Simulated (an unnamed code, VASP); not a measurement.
**NaHgF3 in two plane-wave programs**

Wanted: the spread between two codes on one cell, functional and k mesh. The cell is generated by rule, not measured, and may not be a known phase. The cell is taken from a series of runs on this material, whose earlier steps may have relaxed, scaled, displaced or heated it; both programs get it as it stands.

Calculated with the unnamed code; plane waves, with VASP 6.6.1 beside it; PBEsol.

The structure was built from a prototype and need not be the compound's stable phase.

## 1. The starting structure

It takes space group R3m (No. 160, trigonal). The conventional cell has a = 6.291 Å, b = 6.291 Å, c = 8.044 Å, α = 90.00°, β = 90.00°, γ = 120.00°. Nearest to Na lie 3 F at 2.27 Å. Hg has 6 F at 2.23 to 2.33 Å nearest. F has 2 Hg at 2.23 to 2.33 Å and 1 Na at 2.27 Å nearest. Farther neighbours and most contacts between anions are not listed.

Structure file:

```xyz
5
Lattice="3.1455 1.8161 2.6815 -3.1455 1.8161 2.6815 0.0000 -3.6321 2.6815" Properties=species:S:1:pos:R:3 pbc="T T T"
Na    0.0000    0.0000    4.8253
Hg    0.0000    0.0000    8.0064
F     0.0000    1.6597    6.3702
F     1.4373   -0.8298    6.3702
F    -1.4373   -0.8298    6.3702
```

## 2. VASP: relaxation of cell and atoms, PBEsol

The relaxed volume is the usual yardstick between codes: in a stiff, nearly cubic crystal its relative difference is about their pressure difference at one cell divided by the bulk modulus.

Lines of VASP's logs that name or quote its potential files are left out.

INCAR reads:

```
SYSTEM = NaHgF3
PREC = Accurate
ENCUT = 600
EDIFF = 1E-07
NELM = 120
ISMEAR = 0
SIGMA = 0.01
LREAL = .FALSE.
ALGO = Normal
GGA = PS
NBANDS = 26
LORBIT = 11
LWAVE = .FALSE.
LCHARG = .FALSE.
ISIF = 3
IBRION = 2
NSW = 80
EDIFFG = -0.005
LASPH = .TRUE.
GGA_COMPAT = .FALSE.
NELMIN = 4
EFERMI = MIDGAP
KPAR = 2
```

POSCAR reads:

```
NaHgF3
1.0
    3.1455260000      1.8160700000      2.6814520000
   -3.1455260000      1.8160700000      2.6814520000
    0.0000000000     -3.6321410000      2.6814520000
Na Hg F
1 1 3
Direct
    0.5998377549      0.5998377549      0.5998375898
    0.9952791416      0.9952791416      0.9952788676
    0.9441958464      0.9441958464      0.4872562771
    0.9441957494      0.4872565920      0.9441956284
    0.4872565920      0.9441957494      0.9441956284
```

KPOINTS reads:

```
Automatic mesh
0
Gamma
6 6 6
0 0 0
```

The projector-augmented-wave data sets are Na_pv, Hg and F (PBE family, release 64).

Run with:

```bash
$ mpirun -np 2 vasp_std
```

Numbers of over 12 decimals in the logs are rounded to 6 here.

What it wrote:

```text
[banner, memory and clock lines left out]
running    2 mpi-ranks, on    1 nodes
 distrk:  each k-point on    1 cores,    2 groups
 distr:  one band on    1 cores,    1 groups

 POSCAR found type information on POSCAR NaHgF
 POSCAR found :  3 types and       5 ions
|                                                                             |
|               ----> ADVICE to this user running VASP <----                  |
|                                                                             |
|     You enforced a specific xc type in the INCAR file but a different       |
|     [... a line on the potential file left out ...]
|     I HOPE YOU KNOW WHAT YOU ARE DOING!                                     |
|                                                                             |

 LDA part: xc-table for (Slater+PW92), standard interpolation
 POSCAR, INCAR and KPOINTS ok, starting setup
 FFT: planning ... GRIDC
 FFT: planning ... GRID_SOFT
 FFT: planning ... GRID
 WAVECAR not read
 entering main loop
       N       E                     dE             d eps       ncg     rms          rms(c)
DAV:   1     0.448874613930E+03    0.44887E+03   -0.22968E+04  1664   0.178E+03
DAV:   2     0.205524787902E+02   -0.42832E+03   -0.40851E+03  1916   0.458E+02
DAV:   3    -0.187073275198E+02   -0.39260E+02   -0.39005E+02  1846   0.148E+02
DAV:   4    -0.195199604225E+02   -0.81263E+00   -0.81101E+00  1920   0.226E+01
DAV:   5    -0.195317123425E+02   -0.11752E-01   -0.11748E-01  1878   0.272E+00    0.131E+01
DAV:   6    -0.169260065586E+02    0.26057E+01   -0.91009E+00  2272   0.322E+01    0.976E+00
DAV:   7    -0.168727112517E+02    0.53295E-01   -0.75170E-01  1718   0.781E+00    0.651E+00
DAV:   8    -0.168436764241E+02    0.29035E-01   -0.25622E-01  2012   0.505E+00    0.995E-01
DAV:   9    -0.168350924559E+02    0.85840E-02   -0.52608E-02  2062   0.238E+00    0.243E-01
DAV:  10    -0.168368365254E+02   -0.17441E-02   -0.33311E-03  1730   0.745E-01    0.146E-01
DAV:  11    -0.168380647843E+02   -0.12283E-02   -0.58984E-04  1906   0.239E-01    0.934E-02
DAV:  12    -0.168385663887E+02   -0.50160E-03   -0.36192E-04  1988   0.205E-01    0.140E-02
DAV:  13    -0.168385947697E+02   -0.28381E-04   -0.46251E-05  1956   0.610E-02    0.178E-02
DAV:  14    -0.168385964471E+02   -0.16775E-05   -0.61672E-06  1856   0.240E-02    0.808E-03
DAV:  15    -0.168385967969E+02   -0.34975E-06   -0.41134E-07  1790   0.637E-03    0.728E-04
DAV:  16    -0.168385968081E+02   -0.11177E-07   -0.60749E-08  1264   0.250E-03
   1 F= -.16838597E+02 E0= -.16838597E+02  d E =-.168386E+02
[...]
2 F= -.16839855E+02 E0= -.16839855E+02  d E =-.125811E-02
[...]
3 F= -.16839854E+02 E0= -.16839854E+02  d E =-.125747E-02
[...]
4 F= -.16839855E+02 E0= -.16839855E+02  d E =-.125831E-02
[...]
5 F= -.16839871E+02 E0= -.16839871E+02  d E =-.156407E-04
[...]
6 F= -.16839893E+02 E0= -.16839893E+02  d E =-.380169E-04
 curvature:  -2.25 expect dE=-0.143E-04 dE for cont linesearch -0.204E-06
 trial: gam= 0.25305 g(F)=  0.628E-05 g(S)=  0.623E-07 ort = 0.127E-05 (trialstep = 0.161E+01)
 search vector abs. value=  0.812E-05
 bond charge predicted
       N       E                     dE             d eps       ncg     rms          rms(c)
DAV:   1    -0.168398904579E+02    0.26753E-05   -0.81832E-03  1664   0.581E-01    0.167E-02
DAV:   2    -0.168398987949E+02   -0.83369E-05   -0.11651E-04  1756   0.834E-02    0.615E-03
DAV:   3    -0.168398985348E+02    0.26002E-06   -0.12696E-06  1992   0.140E-02    0.424E-03
DAV:   4    -0.168398984747E+02    0.60137E-07   -0.25755E-07  1368   0.645E-03
   7 F= -.16839898E+02 E0= -.16839898E+02  d E =-.533988E-05
 trial-energy change:   -0.000005  1 .order   -0.000005   -0.000011    0.000000
 step:   1.5897(harm=  1.5897)  dis= 0.00078  next Energy=   -16.839898 (dE=-0.530E-05)
 reached required accuracy - stopping structural energy minimisation
```

From OUTCAR (step 2):

```text
ion  position               nearest neighbor table
   1  0.600  0.600  0.600-   4 2.27   5 2.27   3 2.27   2 3.18
   2  0.995  0.995  0.995-   4 2.23   5 2.23   3 2.23   4 2.33   5 2.33   3 2.33   1 3.18
   3  0.944  0.944  0.487-   2 2.23   1 2.27   2 2.33
   4  0.944  0.487  0.944-   2 2.23   1 2.27   2 2.33
   5  0.487  0.944  0.944-   2 2.23   1 2.27   2 2.33

  LATTYP: Found a trigonal (rhomboedric) cell.
 ALAT       =     4.5147124925
 COS(alpha) =     0.0291405618

 Subroutine GETGRP returns: Found  6 space group operations
 (whereof  6 operations were pure point group operations)

The static configuration has the point symmetry C_3v.

 Found     32 irreducible k-points:

   k-points           NKPTS =     32   k-points in BZ     NKDIM =     32   number of bands    NBANDS=     26

   dimension x,y,z NGX =    36 NGY =   36 NGZ =   36
   dimension x,y,z NGXF=    72 NGYF=   72 NGZF=   72

   ENCUT  =  600.0 eV  44.10 Ry    6.64 a.u.   9.02  9.02  9.02*2*pi/ulx,y,z

   NELECT =      40.0000    total number of electrons

 k-points in reciprocal lattice and weights: Automatic mesh
   0.00000000  0.00000000  0.00000000       0.005
   0.16666667  0.00000000 -0.00000000       0.028
   0.33333333 -0.00000000 -0.00000000       0.028
   0.50000000  0.00000000  0.00000000       0.014
   0.16666667  0.16666667 -0.00000000       0.028
   0.33333333  0.16666667  0.00000000       0.056
   0.50000000  0.16666667 -0.00000000       0.056
  -0.33333333  0.16666667  0.00000000       0.056
  -0.16666667  0.16666667  0.00000000       0.028
[...]
-0.33333333  0.50000000  0.33333333       0.028
   0.50000000  0.50000000  0.50000000       0.005

 average (electrostatic) potential at core
       1 -48.9424       2 -42.2160       3 -79.1253       4 -79.1253       5 -79.1253

 E-fermi :  -1.3615

 k-point     1 :       0.0000    0.0000    0.0000
  band No.  band energies     occupation
    ...
     16      -3.8819      2.00000
     17      -3.8819      2.00000
     18      -3.7507      2.00000
     19      -3.5675      2.00000
     20      -3.5675      2.00000
     21      -0.9904      0.00000
     22       4.3175      0.00000
     23       8.2516      0.00000
     24       8.2516      0.00000
     25       9.0260      0.00000
    ...

 k-point     2 :       0.1667    0.0000   -0.0000
  band No.  band energies     occupation
    ...
     16      -3.9229      2.00000
     17      -3.8456      2.00000
     18      -3.6691      2.00000
     19      -3.5528      2.00000
     20      -3.3947      2.00000
     21      -0.4587      0.00000
     22       4.3867      0.00000
     23       7.5064      0.00000
     24       8.3733      0.00000
     25       8.9475      0.00000
    ...

 k-point     3 :       0.3333   -0.0000   -0.0000
  band No.  band energies     occupation
    ...
     16      -3.9722      2.00000
     17      -3.8251      2.00000
     18      -3.6056      2.00000
     19      -3.4564      2.00000
     20      -3.3459      2.00000
     21       0.6878      0.00000
     22       4.2190      0.00000
     23       7.0349      0.00000
     24       8.7092      0.00000
     25       9.0949      0.00000
    ...

  Total        0.0067237      0.0067237     -0.0024550      0.0000000      0.0000000      0.0000000
  in kB        0.1162433      0.1162433     -0.0424441      0.0000000      0.0000000      0.0000000
  external PRESSURE =       0.0633475 kB  Pullay stress =       0.0000000 kB

  energy-cutoff  :      600.00
  volume of cell :       92.67
      direct lattice vectors                 reciprocal lattice vectors
     3.154379430  1.821181529  2.688636805     0.158509783  0.091515664  0.123978577
    -3.154379430  1.821181529  2.688636805    -0.158509783  0.091515664  0.123978577
    -0.000000000 -3.642364063  2.688636807     0.000000000 -0.183031327  0.123978542

 POSITION                                       TOTAL-FORCE (eV/Angst)
 -----------------------------------------------------------------------------------
     -0.00000     -0.00000      4.83903        -0.000000      0.000000     -0.000719
     -0.00000     -0.00000      8.02964        -0.000000     -0.000000      0.000567
     -0.00000      1.66138      6.38639        -0.000000     -0.001143      0.000050
      1.43880     -0.83069      6.38639        -0.000990      0.000572      0.000050
     -1.43880     -0.83069      6.38639         0.000990      0.000572      0.000050
 -----------------------------------------------------------------------------------
    total drift:                               -0.000000     -0.004714      0.001421

  FREE ENERGIE OF THE ION-ELECTRON SYSTEM (eV)
  ---------------------------------------------------
  free  energy   TOTEN  =       -16.8398984747 eV

  energy  without entropy=      -16.8398984747  energy(sigma->0) =      -16.83989847

 reached required accuracy - stopping structural energy minimisation

 total charge
# of ion       s       p       d       tot
------------------------------------------
    1        0.032   5.976   0.000   6.008
    2        0.432   0.268   9.573  10.272
    3        1.732   4.302   0.000   6.034
    4        1.732   4.302   0.000   6.034
    5        1.732   4.302   0.000   6.034
--------------------------------------------------
tot          5.658  19.151   9.573  34.382

[... 3 further parts left out ...]
```

(Part 1 of 2 ends here.)

[Lines on the potential files, build, host, timing and source positions are cut from VASP's logs without a mark.]

[Logs are printed without paths, hosts, clocks, repeated set-up lines and the standing remarks that a program may print on its own settings, such as how far it seeks lower states.]

[Hosts, paths, dates, database ids (printed as entryN), source tags and the programs' standing remarks are cut or masked in the printed files.]

[VASP runs that did not converge can be left out without a line of their own.]
